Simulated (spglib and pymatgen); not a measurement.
SrCu2(BO3)2: tetragonal, a = 9.1003 Å, b = 9.1003 Å, c = 6.8381 Å, α = 90.00°, β = 90.00°, γ = 90.00°.

Q: Compute d for (321) and (122) and their interplanar angle.

A: d(321) = 2.368 Å, d(122) = 2.618 Å, angle between normals 37.9°; both lie in the zone [2 -5 4].

Q: Give the spacings of the planes (-2 3 0) and (031) and the angle between them.

A: d(-2 3 0) = 2.524 Å, d(031) = 2.773 Å, angle between normals 40.5°; both lie in the zone [3 2 -6].

Q: Compute d for (-1 1 0) and (-1 1 1) and their interplanar angle.

A: d(-1 1 0) = 6.435 Å, d(-1 1 1) = 4.686 Å, angle between normals 43.3°; both lie in the zone [110].

Structure: Materials Project mp-1191148, relaxed with DFT. Analysis: spglib and pymatgen, 0.01 Å.
